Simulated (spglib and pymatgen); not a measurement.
Space group I4₁/a, origin choice 1 (No. 88); a = 5.6076 Å, b = 5.6076 Å, c = 9.5317 Å, α = 90.00°, β = 90.00°, γ = 90.00°

```json
[
 {"atom": "Ho", "site": "4a", "symmetry": "-4..", "x": "0.0000", "y": "0.0000", "z": "0.0000"},
 {"atom": "Cu", "site": "8d", "symmetry": "-1", "x": "0.2500", "y": "0.0000", "z": "0.3750"},
 {"atom": "O", "site": "16f", "symmetry": "1", "x": "0.2073", "y": "0.3538", "z": "0.0522"}
]
```

**Question.** List the spots of the zero-order Laue zone for the beam along [100].

**Answer.** one of each Friedel pair, out to 0.71 1/Å (kinematic intensities, thin crystal, no double diffraction; above 0.5 % of the strongest):

| hkl | g (1/Å) | d (Å) | I (%) |
|---|---|---|---|
| 011 | 0.207 | 4.833 | 12 |
| 0 1 -1 | 0.207 | 4.833 | 12 |
| 020 | 0.357 | 2.804 | 26 |
| 013 | 0.362 | 2.764 | 74 |
| 0 1 -3 | 0.362 | 2.764 | 74 |
| 022 | 0.414 | 2.417 | 48 |
| 0 2 -2 | 0.414 | 2.417 | 48 |
| 004 | 0.420 | 2.383 | 4.0 |
| 024 | 0.551 | 1.816 | 34 |
| 0 2 -4 | 0.551 | 1.816 | 34 |
| 015 | 0.554 | 1.805 | 97 |
| 0 1 -5 | 0.554 | 1.805 | 97 |
| 033 | 0.621 | 1.611 | 100 |
| 0 3 -3 | 0.621 | 1.611 | 100 |
| 040 | 0.713 | 1.402 | 95 |

Coordinates from mp-9421 of the Materials Project (computed, not measured). Worked out with spglib and pymatgen to 0.01 Å.
